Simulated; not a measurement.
Species: C₃H₄O, SMILES `[C@@H]12[C@@H](O1)C2` (charge 0, multiplicity 1), formula C$_{3}$H$_{4}$O.

Problem. How many basis functions does frozen-core CCSD(T)/cc-pVTZ // PBE-D3(BJ)/def2-TZVP run with an electronic-structure code use, how many core orbitals are frozen, and how many electrons are correlated?

Solution. 176 basis functions and 4 frozen orbitals, which leaves 22 correlated electrons. Core time is of the order of minutes.
